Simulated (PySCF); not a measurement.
Series nitrenes, diatomics and small unsaturated species, computed as singlets and as triplets. All species are isolated molecules in the gas phase. One relaxed conformer stands for each flexible species; it need not be the lowest. Strings in code marks are SMILES.

The LUMO from two functionals at the same geometries (B3LYP-D3(BJ)/def2-TZVP), both in PySCF: PBE-D3(BJ)/def2-TZVP and B3LYP-D3(BJ)/def2-TZVP. B3LYP has the VWN-RPA correlation part, as in Gaussian. 

```csv
species,PBE-D3(BJ)/def2-TZVP (eV),B3LYP-D3(BJ)/def2-TZVP (eV)
multiplicity 1 (`[Si-]#[O+]` (lower singlet)),-2.78,-2.15
multiplicity 1 (`C=C` (lower singlet)),-0.94,-0.14
multiplicity 1 (`C=[SiH2]` (lower singlet)),-2.07,-1.41
multiplicity 1 (`[SiH2]=[SiH2]` (lower singlet)),-2.88,-2.30
multiplicity 1 (`[SiH2]=O` (lower singlet)),-3.10,-2.44
multiplicity 1 (`[SiH+]` (lower singlet)),-11.53,-10.77
```

Over these rows, drawn at random from the members with no instability flagged (it was tested for open shells, ions and some series alone), PBE minus B3LYP-D3(BJ): mean -0.68 eV, from -0.80 eV to -0.58 eV.
